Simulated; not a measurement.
# MgI2 (layers cut from the bulk crystal): converging the G0W0 gap

Aim: see how the G0W0 gap of MgI2 (layers cut from the bulk crystal) on PBE moves with empty bands and screening cutoff, and what each rung costs.

Program: an electronic-structure code. Level of theory: G0W0 on PBE, plane waves, PAW; PAW set soft_1. Results are calculated unless marked as measured.

### 1. The starting structure

The cell holds 3 atoms: 2 I and 1 Mg. Cell: a = 4.133 Å, b = 4.133 Å, c = 29.900 Å, α = 90.0°, β = 90.0°, γ = 120.0°. It derives from MgI2. Vacuum lies along c.

The structure was relaxed with PBE-D3(BJ). The runs that relaxed it are not among those shown. Spin-orbit coupling is left out unless a step names it. The Coulomb interaction is cut off across the vacuum.

### 2. 216 empty bands, screening to 36 eV

Now the one-shot GW correction: screening in the RPA, then the self-energy of the levels asked for. This step takes PAW set soft_1 files.

The input, input.yaml:

```yaml
crystal:
  lattice:
    - [4.1332292702, 0.0, 0.0]
    - [-2.0666146351, 3.5794815476, 0.0]
    - [0.0, 0.0, 29.9]
  atoms:
    - { symbol: I, position: [0.6666666667, 0.3333333333, 0.4437708976] }
    - { symbol: Mg, position: [0.0, 0.0, 0.5] }
    - { symbol: I, position: [0.3333333333, 0.6666666667, 0.5562291024] }
  periodic: [true, true, false]
kpoints:
  mp_grid: { grid: [6, 6, 1] }
hamiltonian:
  xc: pbe
  pseudopotentials: { kind: paw, paw: { folder: soft_1 } }
scf:
  occupations: { method: fixed }
gw:
  n_empty_bands: 216
  ecut_chi: 36
  qp_bands: [v2, c2]
  qp_kpoints: band_edges
  screening: { model: contour_deformation }
```

Started as:

```sh
dft run input.yaml --threads 3 --pin off --max-ram 92160MiB --backend cuda --events-out ev --progress --plain --runs-dir out --devices 1 --max-vram 13GiB
```

Numbers of over 12 decimals in the logs are rounded to 6 here.

The log of the run:

```text
GPUs: using 1 of 1 available (devices: 1).
Engine: dft, x86_64-unknown-linux-gnu
Pseudopotentials: kind: paw
Pseudopotential: I, paw, valence charge 17, recommended cutoff 420 eV (normal), soft_1/I.paw
Pseudopotential: Mg, paw, valence charge 10, recommended cutoff 420 eV (normal), soft_1/Mg.paw
Functional definition: PBE
  parameter kappa = 0.804
  parameter beta = 0.066725
  exchange = pbe_x(kappa = kappa, mu = beta*pi^2/3)
  correlation = pbe_c(beta = beta)
device memory: the entry about to start is reckoned to put 3.2 GiB on a device that reports 48.0 GiB free (of which the cap on the GPU budget leaves the run 13.0 GiB)
GPU FFT provider: cuFFT
GPU libraries: cuBLAS 13.8.2, cuFFT 12.4.0, cuSOLVER 12.3.4
Crystal: 3 atoms, lattice volume = 442.365 Å³
Basis set: ecut = 420 eV, 8547 PW (Γ)
Bands: 27, of which v1, the nominal top of the filled ones, is band 22 counted from 1 (21 counted from 0)
Symmetry: 12 space group operations
Space group: P-3m1 (ITA 164), of the structure as read, at distance tolerance 7.6e-5 Å
k-points: 7 of 36
Non-local potential: I, projectors of the file, l = 0: 2, l = 1: 2, l = 2: 2, l = 3: 1
Non-local potential: Mg, projectors of the file, l = 0: 3, l = 1: 2, l = 2: 1
PAW form: soft (Blöchl's): semilocal exchange-correlation on the pseudo side does not see the compensation charge
PAW one-centre angular grid: I, 590 points (default); XC on 64 Gauss nodes
PAW one-centre angular grid: Mg, 110 points (default); XC on 64 Gauss nodes
Initial density: superposition of atomic densities (neutral atoms: chi_scale 0, normalization atom)
Initial wavefunctions: pseudopotential atomic-orbital guess
GPU buffer pool allocated for 180000 grid points (all kernels)
GPU transforms: local potential and band sums: pruned to the plane-wave sphere, on 27×27×200
Functional: x = pbe(κ = 0.804, μ = 0.219515), c = pbe(β = 0.066725)
iter 1 solved again at ethr=1.27e-3 eV; its pass at ethr=3.10e-3 eV (dr2=5.58e-1 eV) is discarded
SCF iter   1: F=—  HF=-16953.142329 eV  |F-HF|=—  |Δ(HF+E_count)|=         —  Δρ=8.00e-3  dr2=5.49e-1  ethr=1.27e-3  ⟨swp⟩=1.9  Hψ=1232  notcnv=0  defer=19
preconditioner: auto → Resta (q_TF=auto, 1.857 Å⁻¹)  ε∞=1.5  [insulator: Δε(μ)=3.980 eV  Ē_g=10.461 eV  n_scr=46 (ndim 8)  ℏωp=7.1 eV  f_vac=0.752  ε∞_Penn≈1.5  vacuum switching on, ρ_ref=7.9e-3 e/Å³]
SCF iter   2: F=—  HF=-16953.016414 eV  |F-HF|=—  |Δ(HF+E_count)|=   1.26e-1  Δρ=3.80e-3  dr2=7.62e-2  ethr=1.25e-3  ⟨swp⟩=3.9  Hψ=299  notcnv=0  defer=20
SCF iter   3: F=—  HF=-16953.014473 eV  |F-HF|=—  |Δ(HF+E_count)|=   1.94e-3  Δρ=1.48e-3  dr2=2.15e-2  ethr=1.73e-4  ⟨swp⟩=5.3  Hψ=414  notcnv=0  defer=20
SCF iter   4: F=—  HF=-16953.011738 eV  |F-HF|=—  |Δ(HF+E_count)|=   2.74e-3  Δρ=5.23e-4  dr2=1.33e-3  ethr=4.88e-5  ⟨swp⟩=5.1  Hψ=385  notcnv=0  defer=20
SCF iter   5: F=—  HF=-16953.011917 eV  |F-HF|=—  |Δ(HF+E_count)|=   1.79e-4  Δρ=1.21e-4  dr2=3.48e-5  ethr=3.02e-6  ⟨swp⟩=3.7  Hψ=355  notcnv=0  defer=19
SCF iter   6: F=—  HF=-16953.011944 eV  |F-HF|=—  |Δ(HF+E_count)|=   2.68e-5  Δρ=1.65e-5  dr2=1.54e-6  ethr=7.90e-8  ⟨swp⟩=3.0  Hψ=297  notcnv=0  defer=19
SCF iter   7: F=-16953.011945 eV  HF=-16953.011945 eV  |F-HF|=2.60e-8  |Δ(HF+E_count)|=   5.60e-7  Δρ=2.64e-6  dr2=3.13e-8  ethr=2.27e-10  ⟨swp⟩=26.3  Hψ=1696  notcnv=0
SCF 1 converged in 7 iterations: F = -16953.011945 eV  dr2 = 3.13e-8
  greatest PAW one-centre occupation: 1.000 electrons in one spin orbital (limit 2), on the Mg atom at site 1 (counted from 0), in its partial waves of l = 0
device memory: the entry about to start is reckoned to put 4.2 GiB on a device that reports 48.1 GiB free (of which the cap on the GPU budget leaves the run 13.0 GiB)
NSCF: frozen V_eff on 7 k-points
the band table was solved once the SCF had ended and its energy, with any forces and stress, was formed, with the checks that follow a solve (1211 applications of the Hamiltonian). They found nothing against the state; the energy, forces and stress were not computed again (output.eigenvalues in the input reference)
device memory: the entry about to start is reckoned to put 4.7 GiB on a device that reports 47.9 GiB free (of which the cap on the GPU budget leaves the run 13.0 GiB)
NSCF: frozen V_eff on 7 k-points
G₀W₀ screening: q 1/7
[... further progress lines ...]
SCF converged after 7 iterations
Free energy (F): -16953.011945 eV
Harris-Foulkes:  -16953.011945 eV  (|F-HF|=2.60e-8)
Internal energy: -16953.011945 eV  (E = F + TS)
E sigma→0 (E₀):  -16953.011945 eV
Fermi energy:    -6.344962 eV
--- Per-component energies (eV) ---
  E_band       = -1615.870385
  E_kinetic    = 389.189366
  E_local      = -73161.692020  (includes V_loc(G=0)·N_el)
  E_nonlocal   = 426.902373
  E_hartree    = 35845.539382
  E_xc         = -242.531417
  E_vxc        = -256.553720  (∫ρ·V_xc dr)
  E_paw        = -9870.598621  (= ΣΔE_a)
  E_vpaw       = -704.797309  (= ΣTr[D̂ρ^β])
  E_aug_tail   = -0.005136  (compensation charges beyond the density's cutoff)
  E_ewald      = 29660.184129
  E_smearing   = -0.000000  (= −TS)
  E_closure    = 0.000000  (closes the sum)
  Σ components = -16953.011945   (vs F -16953.011945, Δ=0.00e0)
--- Band table (eV; the first three rows and the last of 7) ---
  k-point 0: bands = [... 18 lower, -6.6169, -6.6169, -6.3450, -6.3450, -2.2594, -1.3988 (-1.3987°), -0.3890 (-0.3961°), -0.3146, ... 1 higher]
  k-point 1: bands = [... 18 lower, -7.1518, -6.9377, -6.9118, -6.4373, -1.6067 (-1.6067°), -0.8617 (-0.8617°), -0.2717 (-0.2739°), -0.1580, ... 1 higher]
  k-point 2: bands = [... 18 lower, -7.9054, -7.3404, -6.9738, -6.6907, -2.2522, -0.8733, -0.3702 (-0.3702°), 0.5242, ... 1 higher]
  k-point 6: bands = [... 18 lower, -8.8178, -8.3294, -7.1619, -7.1619, -1.9237, 0.0586, 0.0586, 1.6953, ... 1 higher]
  ° read free of the cell's end (the report's vacuum.weakly_bound_levels)
--- G₀W₀: contour deformation, 6 samples at zero and on the imaginary axis and 2 off it, 36 q-points, 216 empty bands' worth ---
  eigenvalues of the whole cell's RPA ε∞ on this k-mesh (on a slab, of 1 + 4πα/V) = 1.1663, 1.7310, 1.7310; static W/v taken at q = 0 is 0.715899
  bands read: the sum over 238 bands ends inside a degenerate multiplet in 2 slots, whose members it reads at an even weight; the widest, k=0: bands 238 to 239 (counted from 1) at 1/2 each
  gw.qp_kpoints: band_edges: 6 of 7 stored k-points solved, in 1 pass; an edge of the gap read off the rows below is read off those points alone
    valence top: of the k-points left out ik 5 came nearest to being solved in a further pass, in band 22 (counted from 1, as in the quasiparticle table): it holds the edge there only if its correction is more favourable than any solved in that band by at least 0.606 eV; those differ by 0.183 eV
    conduction bottom: of the k-points left out ik 5 came nearest to being solved in a further pass, in band 23 (counted from 1, as in the quasiparticle table): it holds the edge there only if its correction is more favourable than any solved in that band by at least 0.604 eV; those differ by 0.278 eV
    ik  band        ε_KS         Σx   Σc(E_QP)       V_xc       Z   E_QP_lin       E_QP  E_QP is
     0    21     -6.3450   -17.7463     1.7907   -15.0420  0.8068    -7.2700    -7.2585  root
     0    22     -6.3450   -17.7463     1.7907   -15.0420  0.8068    -7.2700    -7.2585  root
     0    23     -2.2594    -6.3821    -2.7802   -10.2534  0.8379    -1.1543    -1.1683  root
     0    24     -1.3988    -5.5966    -3.0617    -9.6888  0.8280    -0.3550    -0.3683  root
     1    21     -6.9118   -17.2712     1.8949   -14.3645  0.8005    -7.9393    -7.9235  root
     1    22     -6.4373   -17.6704     1.8138   -14.9271  0.8058    -7.3789    -7.3667  root
     1    23     -1.6067    -7.1872    -2.9034   -11.3472  0.8257    -0.3289    -0.3501  root
     1    24     -0.8617    -4.2943    -2.7266    -7.9503  0.8402     0.0788     0.0677  root
     2    21     -6.9738   -17.0884     1.9456   -14.0599  0.8003    -8.0757    -8.0566  root
     2    22     -6.6907   -17.4657     1.8705   -14.6176  0.8028    -7.6826    -7.6683  root
     2    23     -2.2522    -6.4437    -2.9179   -10.5479  0.8223    -1.0480    -1.0660  root
     2    24     -0.8733    -4.5498    -2.8237    -8.3360  0.8363     0.1009     0.0892  root
     3    21     -7.1053   -16.9621     1.9659   -13.8964  0.7986    -8.2250    -8.2050  root
     3    22     -6.8184   -17.3794     1.9013   -14.4777  0.8013    -7.8341    -7.8187  root
     3    23     -2.7050    -6.3198    -2.8086   -10.2746  0.8253    -1.5432    -1.5589  root
     3    24     -0.8856    -5.3909    -2.9628    -9.4038  0.8289     0.1789     0.1645  root
     4    21     -7.1047   -17.0488     1.9455   -14.0311  0.7980    -8.1955    -8.1768  root
     4    22     -6.8016   -17.1981     1.8920   -14.2726  0.8025    -7.8516    -7.8350  root
     4    23     -1.5174    -7.6154    -3.0613   -12.0457  0.8135    -0.1208    -0.1485  root
     4    24     -0.3816    -3.3960    -2.4296    -6.6730  0.8500     0.4749     0.4657  root
     6    21     -7.1619   -17.0196     1.9863   -13.9368  0.7974    -8.2785    -8.2584  root
     6    22     -7.1619   -17.0196     1.9863   -13.9368  0.7974    -8.2785    -8.2584  root
     6    23     -1.9237    -6.8705    -2.9009   -11.0490  0.8194    -0.6239    -0.6462  root
     6    24      0.0586    -5.1873    -2.9764    -9.3033  0.8245     1.2184     1.1982  root
```

Run time: 27 s. Hardware: 1 × NVIDIA H100 80GB HBM3 (shared by 6 runs) with 3 threads of AMD EPYC 7R13 (Zen 3), shared host; peak memory 1.5 GiB.

The column dr2 measures how far the density is from self-consistency, as an energy; F and HF (Harris–Foulkes) agree once it is small.

This step gave:

* bands summed: 238
* plane waves in the screening matrix: 209
* q-points in the mesh: 36
* G0W0 gap on the mesh: 5.700 eV
* k of the valence top: 0, 0, 0
* k of the conduction bottom: 0, -0.5, 0
* starting gap on the mesh: 3.640 eV
* Z at the valence top: 0.8068
* Z at the conduction bottom: 0.8253
* least direct G0W0 gap on the computed points: 6.090 eV

The gap on the mesh goes from 3.64 eV to 5.70 eV, a correction of +2.06 eV. Between the two edge states, bare exchange in place of the xc potential would open the gap by 6.66 eV, and correlation takes back 4.60 eV.

### 3. 526 empty bands, screening to 65 eV

Another rung: the empty bands reach about as high as the screening cutoff, so the two stay in balance.

input.yaml: that of step 2 with these lines changed.

```diff
@@ -17,5 +17,6 @@
   occupations: { method: fixed }
+  convergence: { dr2_threshold: 1.0e-10 }
 gw:
-  n_empty_bands: 216
-  ecut_chi: 36
+  n_empty_bands: 526
+  ecut_chi: 65.0
   qp_bands: [v2, c2]
```

The log of the run:

```text
GPUs: using 1 of 1 available (devices: 1).
[...]
GPU FFT provider: cuFFT
GPU libraries: cuBLAS 13.8.2, cuFFT 12.4.0, cuSOLVER 12.3.4
Crystal: 3 atoms, lattice volume = 442.365 Å³
Basis set: ecut = 420 eV, 8547 PW (Γ)
Bands: 27, of which v1, the nominal top of the filled ones, is band 22 counted from 1 (21 counted from 0)
Symmetry: 12 space group operations
[...]
k-points: 7 of 36
[...]
GPU buffer pool allocated for 180000 grid points (all kernels)
[...]
SCF iter   9: F=-16953.011945 eV  HF=-16953.011945 eV  |F-HF|=2.91e-11  |Δ(HF+E_count)|=  7.20e-10  Δρ=3.07e-8  dr2=4.06e-12  ethr=1.00e-12  ⟨swp⟩=29.3  Hψ=1594  notcnv=0
SCF 1 converged in 9 iterations: F = -16953.011945 eV  dr2 = 4.06e-12
[...]
NSCF: frozen V_eff on 7 k-points
[...]
G₀W₀ screening: q 1/7
[... further progress lines ...]
SCF converged after 9 iterations
Free energy (F): -16953.011945 eV
[...]
Internal energy: -16953.011945 eV  (E = F + TS)
E sigma→0 (E₀):  -16953.011945 eV
Fermi energy:    -6.345027 eV
[...]
--- Band table (eV; the first three rows and the last of 7) ---
  k-point 0: bands = [... 18 lower, -6.6169, -6.6169, -6.3450, -6.3450, -2.2594, -1.3987 (-1.3987°), -0.3890 (-0.3961°), -0.3146, ... 1 higher]
  k-point 1: bands = [... 18 lower, -7.1518, -6.9378, -6.9118, -6.4373, -1.6067 (-1.6067°), -0.8617 (-0.8618°), -0.2717 (-0.2739°), -0.1581, ... 1 higher]
  k-point 2: bands = [... 18 lower, -7.9055, -7.3405, -6.9739, -6.6908, -2.2523, -0.8733, -0.3703 (-0.3702°), 0.5242, ... 1 higher]
  k-point 6: bands = [... 18 lower, -8.8179, -8.3294, -7.1620, -7.1620, -1.9237, 0.0585, 0.0585, 1.6953, ... 1 higher]
  ° read free of the cell's end (the report's vacuum.weakly_bound_levels)
[...]
0    21     -6.3450   -17.7463     1.4741   -15.0420  0.8003    -7.5966    -7.5751  root
     0    22     -6.3450   -17.7463     1.4741   -15.0420  0.8003    -7.5966    -7.5751  root
     0    23     -2.2594    -6.3821    -2.9121   -10.2534  0.8374    -1.2899    -1.3002  root
     0    24     -1.3987    -5.5967    -3.1940    -9.6887  0.8281    -0.4910    -0.5007  root
     1    21     -6.9118   -17.2712     1.6053   -14.3645  0.7946    -8.2402    -8.2132  root
     1    22     -6.4373   -17.6704     1.5023   -14.9271  0.7993    -7.7006    -7.6782  root
     1    23     -1.6067    -7.1872    -3.0974   -11.3472  0.8241    -0.5298    -0.5442  root
     1    24     -0.8617    -4.2942    -2.8469    -7.9502  0.8402    -0.0447    -0.0527  root
[...]
6    21     -7.1620   -17.0196     1.7155   -13.9368  0.7919    -8.5612    -8.5293  root
     6    22     -7.1620   -17.0196     1.7155   -13.9368  0.7919    -8.5612    -8.5293  root
     6    23     -1.9237    -6.8705    -3.1219   -11.0490  0.8171    -0.8528    -0.8672  root
     6    24      0.0585    -5.1873    -3.1466    -9.3033  0.8231     1.0418     1.0279  root
```

The job ended after 48 s (1 × NVIDIA H100 80GB HBM3 (shared by 6 runs) with 3 threads; peak memory 2.2 GiB).

Numbers from this step:

```
bands summed                                 : 548
plane waves in the screening matrix          : 537
q-points in the mesh                         : 36
G0W0 gap on the mesh                         : 5.825 eV
k of the valence top                         : 0, 0, 0
k of the conduction bottom                   : 0, -0.5, 0
starting gap on the mesh                     : 3.640 eV
Z at the valence top                         : 0.8003
Z at the conduction bottom                   : 0.8237
least direct G0W0 gap on the computed points : 6.275 eV
```

Against the run with 6×6×1 mesh, 216 empty bands, screening to 36 eV, PAW set soft_1 files, the gap moves by +0.13 eV.

### 4. Convergence and cost

Times are wall times on 1 × NVIDIA H100 80GB HBM3 (shared by 6 runs) with 3 threads of AMD EPYC 7R13 (Zen 3), shared host, good to a factor of about two.

```csv
mesh,files,frequency,bands summed,cutoff (eV),start (eV),G0W0 (eV),time,host memory (GiB)
6×6×1,PAW set soft_1,contour deformation,238,36,3.640,5.700,27 s,1.5
6×6×1,PAW set soft_1,contour deformation,548,65,3.640,5.825,48 s,2.2
```

The parts of the quasiparticle energy at the two band edges (eV; QP = start + Σx + Σc − Vxc):

```csv
run,edge,start,Σx,Σc,Vxc,Z,QP
238 bands,valence top,-6.34,-17.75,1.79,-15.04,0.81,-7.26
238 bands,conduction bottom,-2.71,-6.32,-2.81,-10.27,0.83,-1.56
548 bands,valence top,-6.34,-17.75,1.47,-15.04,0.80,-7.58
548 bands,conduction bottom,-2.71,-6.32,-3.00,-10.27,0.82,-1.75
```

### 5. Results

- 238 bands, 36 eV: 5.700 eV
- 548 bands, 65 eV: 5.825 eV
- estimated limit in bands and cutoff: 5.92 eV
- mesh and start: 6×6×1, PBE

In words: A line in one over the bands through the two rungs gives 5.92 eV, +0.10 eV from the top rung; with two points alone it is an unchecked estimate. The rungs stand 0.22 eV (238 bands) and 0.10 eV (548 bands) from it. From 238 to 548 bands the gap moves by +0.13 eV. Σc changes by −0.32 eV at the valence top and −0.19 eV at the conduction bottom, so the levels themselves move more than the gap between them. The mesh in the plane is coarse for a sheet; gap and any exciton binding can still move on denser ones. The many-body steps are scalar-relativistic: spin-orbit coupling is not in them.

[Paths, hosts, dates, memory and timing lines, banners, echoed tables and standing remarks are left out of the program output.]

[Logs are printed without paths, hosts, clocks, repeated set-up lines and the standing remarks that a program may print on its own settings, such as how far it seeks lower states.]

[Runs of the session that timed out or met a known fault of the program may be left out.]

[Cells called generated may have been cut or substituted from an entry of the Crystallography Open Database or the Materials Project.]

[Hosts, paths, dates, database ids (printed as entryN), source tags and the programs' standing remarks are cut or masked in the printed files.]
